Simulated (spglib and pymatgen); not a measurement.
Ba(CuSb)2 in P4/nmm

Space group P4/nmm, origin choice 1 (No. 129); a = b = 4.6900 Å, c = 10.7783 Å, α = β = γ = 90.00°

| atom | site | symmetry | x | y | z |
|---|---|---|---|---|---|
| Ba | 2c | 4mm | 0.5000 | 0.0000 | 0.2383 |
| Cu | 2a | -4m2 | 0.0000 | 0.0000 | 0.0000 |
| Cu | 2c | 4mm | 0.0000 | 0.5000 | 0.3713 |
| Sb | 2b | -4m2 | 0.5000 | 0.5000 | 0.5000 |
| Sb | 2c | 4mm | 0.0000 | 0.5000 | 0.1249 |

### Question
Do the factor-group analysis of the Γ-point phonons.

### Answer
Point group 4/mmm, 10 atoms in the primitive cell, 30 modes. Γ = 3A1g + 2B1g + 5Eg + 5A2u + 5Eu. Acoustic: A2u + Eu. IR active: 4A2u + 4Eu. Raman active: 3A1g + 2B1g + 5Eg. Silent: none. (Labels as in phonopy's character tables, standard setting.)

Coordinates from mp-1080702 of the Materials Project (computed, not measured). Worked out with spglib and pymatgen to 0.01 Å.
